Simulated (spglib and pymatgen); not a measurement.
Space group I4/mmm (No. 139); a = b = 3.3004 Å, c = 11.6509 Å, α = β = γ = 90.00°

```tsv
atom	site	symmetry	x	y	z
Zr	4e	4mm	0.0000	0.0000	0.3403
Au	2a	4/mmm	0.0000	0.0000	0.0000
```

What layers does a cut along (101) meet, and what is the surface unit cell?

Surface mesh 3.300 Å × 6.276 Å, angle 105.2°, area 19.98 Å². The stacking repeats (up to a lateral shift) every 3.175 Å. Layers (atoms within 0.1 Å grouped), per mesh:

```json
[
 {"layer": "1", "height (Å)": "0.00", "atoms": "Zr", "gap to next (Å)": "1.01"},
 {"layer": "2", "height (Å)": "1.01", "atoms": "Zr", "gap to next (Å)": "1.08"},
 {"layer": "3", "height (Å)": "2.09", "atoms": "Au", "gap to next (Å)": "1.08"}
]
```

Coordinates from mp-2348 of the Materials Project (computed, not measured). Analysis: spglib and pymatgen, 0.01 Å.
